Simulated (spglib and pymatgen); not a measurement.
## Li2MgZrO4 structure problem

A powder of Li2MgZrO4 is tetragonal.

Simulated powder pattern, Cu Kα, λ = 1.54184 Å (kinematic, ideal powder, no thermal factors, no anomalous dispersion; the 18 strongest lines at most, above 1 %, up to 2θ = 90°):

```csv
2θ (°),I/Imax (%)
19.63,18
23.07,100
29.64,13
35.81,14
36.51,20
39.88,23
42.41,41
47.14,7.4
48.83,26
50.46,5.7
55.17,12
57.18,11
59.62,25
61.54,12
71.97,9.9
73.29,5.5
75.88,11
82.25,5.5
```

Task: Index the lines and give the lattice centring and cell parameters.

Result: Centring I, a = b = 4.2624 Å, c = 9.0429 Å, α = β = γ = 90.00°. Lines: 19.63° (002), 23.07° (101), 29.64° (110), 35.81° (112), 36.51° (103), 39.88° (004), 42.41° (200), 47.14° (202), 48.83° (211), 50.46° (114), 55.17° (105), 57.18° (213), 59.62° (204), 61.54° (220), 71.97° (215), 73.29° (312), 75.88° (224), 82.25° (321). The structure behind the pattern has space group I-4m2 (No. 119); the lines alone need not fix it.

Coordinates from mp-1222626 of the Materials Project (computed, not measured). By spglib and pymatgen, symprec 0.01 Å.
